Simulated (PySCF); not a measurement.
Gas-phase reaction: SiH3I + 2 I2 ⇌ 3 HI + SiI2

Method: PySCF energies plus ideal-gas RRHO corrections (1 bar). Table values come from the NASA 1993 polynomials. After a fit of one offset per element over all species, the range-separated, M06-2X, PBE0/def2-QZVP and CCSD(T)/def2-TZVPP enthalpies, where run, lie to one side of the table for I2 (+16 kJ/mol): a fault of the table's entry, another state or a shared error of the levels is possible; this was not checked at source. † marks an energy on the PBE0/def2-TZVP geometry and frequencies; other levels use their own. MP2 and CCSD(T) freeze the core. All species are closed-shell singlets. I: scalar-relativistic def2 core potential, no spin-orbit coupling. MP2 isn't extrapolated to the basis-set limit; its ΔH°(298 K) is 14.1 kJ in def2-SVP and 22.5 kJ in def2-TZVPP. CCSD(T) isn't extrapolated to the basis-set limit; its ΔH°(298 K) is 4.3 kJ in def2-SVP and 16.5 kJ in def2-TZVPP. The harmonic model lacks anharmonicity and excited electronic states, which grow with temperature; levels with a mode under 35 cm⁻¹ are left out. Soft modes under 120 cm⁻¹ make the harmonic entropy rough for SiI2. The table's entry may be an old estimate for SiH3I, SiI2 (not checked at source).

```json
[
 {"level": "table", "ΔH°(298 K), kJ": "48.8", "minus table": "-", "ΔG°(1800 K), kJ": "-217.7"},
 {"level": "CCSD(T)/def2-SVP†", "ΔH°(298 K), kJ": "4.3", "minus table": "-44.5", "ΔG°(1800 K), kJ": "-265.6"},
 {"level": "CCSD(T)/def2-TZVPP†", "ΔH°(298 K), kJ": "16.5", "minus table": "-32.3", "ΔG°(1800 K), kJ": "-253.5"},
 {"level": "M06-2X/def2-TZVP†", "ΔH°(298 K), kJ": "45.7", "minus table": "-3.1", "ΔG°(1800 K), kJ": "-224.2"},
 {"level": "MP2/def2-SVP†", "ΔH°(298 K), kJ": "14.1", "minus table": "-34.7", "ΔG°(1800 K), kJ": "-255.9"},
 {"level": "PBE/def2-SVP", "ΔH°(298 K), kJ": "16.6", "minus table": "-32.2", "ΔG°(1800 K), kJ": "-250.4"},
 {"level": "PBE/def2-TZVP†", "ΔH°(298 K), kJ": "31.8", "minus table": "-17.0", "ΔG°(1800 K), kJ": "-238.1"},
 {"level": "r2SCAN/def2-TZVP†", "ΔH°(298 K), kJ": "43.8", "minus table": "-5.0", "ΔG°(1800 K), kJ": "-226.1"},
 {"level": "LDA/def2-TZVP†", "ΔH°(298 K), kJ": "35.6", "minus table": "-13.2", "ΔG°(1800 K), kJ": "-234.4"},
 {"level": "ωB97M-V/def2-TZVP†", "ΔH°(298 K), kJ": "37.4", "minus table": "-11.4", "ΔG°(1800 K), kJ": "-232.6"},
 {"level": "ωB97X-V/def2-TZVP†", "ΔH°(298 K), kJ": "61.8", "minus table": "13.0", "ΔG°(1800 K), kJ": "-208.1"}
]
```
